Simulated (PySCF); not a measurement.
Gas-phase reaction: 2 SbCl5 + C = 2 SbCl3 + CCl4

Method: PySCF energies plus ideal-gas RRHO corrections (1 bar). † marks an energy on the PBE0/def2-TZVP geometry and frequencies; other levels use their own. CCSD(T) freezes the core. Open shells (unrestricted): C (multiplicity 3, electronic degeneracy 9); the rest are closed-shell singlets. Spin-orbit splitting is ignored; it lowers the true energy and changes the entropy of C. Sb: scalar-relativistic def2 core potential, no spin-orbit coupling. CCSD(T) isn't extrapolated to the basis-set limit. The harmonic model lacks anharmonicity and excited electronic states, which grow with temperature; levels with a mode under 35 cm⁻¹ are left out. Soft modes under 120 cm⁻¹ make the harmonic entropy rough for SbCl5, SbCl3.

```csv
level,"ΔE electronic, kJ","ΔH°(298 K), kJ","ΔS°(298 K), J/K","ΔG°(600 K), kJ"
CCSD(T)/def2-SVP†,-637,-634,20,-644
HF/def2-TZVP†,-490,-487,20,-496
M06-2X/def2-TZVP†,-632,-629,20,-638
PBE/def2-SVP,-738,-736,14,-741
PBE/def2-TZVP†,-729,-726,20,-735
PBE0/def2-SVP†,-706,-703,20,-712
r2SCAN/def2-TZVP†,-657,-654,20,-663
ωB97M-V/def2-TZVP†,-661,-658,20,-667
```
ΔH° is lowest at PBE/def2-SVP and highest at HF/def2-TZVP†. No reference value is set beside these.
